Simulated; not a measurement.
Band structure of MgGa3 (P1, 4 atoms in the cell).

```yaml
crystal:
  lattice:
    - [4.12840, 0.00000, 0.00000]
    - [0.00000, 4.12840, 0.00000]
    - [0.00000, 0.00000, 4.12840]
  atoms:
    - { symbol: Mg, position: [0.99986, 0.99709, 0.00459] }
    - { symbol: Ga, position: [0.50083, 0.49799, 0.99923] }
    - { symbol: Ga, position: [0.99911, 0.50230, 0.49613] }
    - { symbol: Ga, position: [0.50020, 0.00262, 0.50004] }
```

Method: PBEsol, PAW files made with PBE (plane waves).

Settings: basis.ecutwfc = 420 eV; kpoints.mp_grid.grid = 5 5 5; hamiltonian.xc = pbesol; hamiltonian.pseudopotentials = {kind: paw} (the program's default PAW files); scf.occupations.method = fermi_dirac; scf.occupations.width = 0.1 eV; kpoints.band_path.npoints = 8.

The starting cell comes from a database of computed structures (which also holds hypothetical and non-ambient phases and stackings), without a prior relaxation at this level. Its atoms were displaced at random from the sites of space group no. 221.

Levels in eV from the Fermi level, bands 21 to 28:
| point | 21 | 22 | 23 | 24 | 25 | 26 | 27 | 28 |
|---|---|---|---|---|---|---|---|---|
| Γ | -2.43 | -2.41 | -2.32 | -2.32 | -2.30 | 1.26 | 5.11 | 5.11 |
| X | -8.28 | -1.25 | -0.49 | -0.49 | 0.66 | 0.66 | 0.98 | 1.77 |
| M | -6.76 | -6.75 | -4.86 | 1.76 | 1.77 | 2.06 | 2.10 | 2.72 |
| R | -5.18 | -5.18 | -4.32 | -3.72 | -3.72 | -3.72 | -0.62 | 10.46 |

Bands cross the Fermi level along this path, so the cell is metallic at this level.

Keys are those of the program.
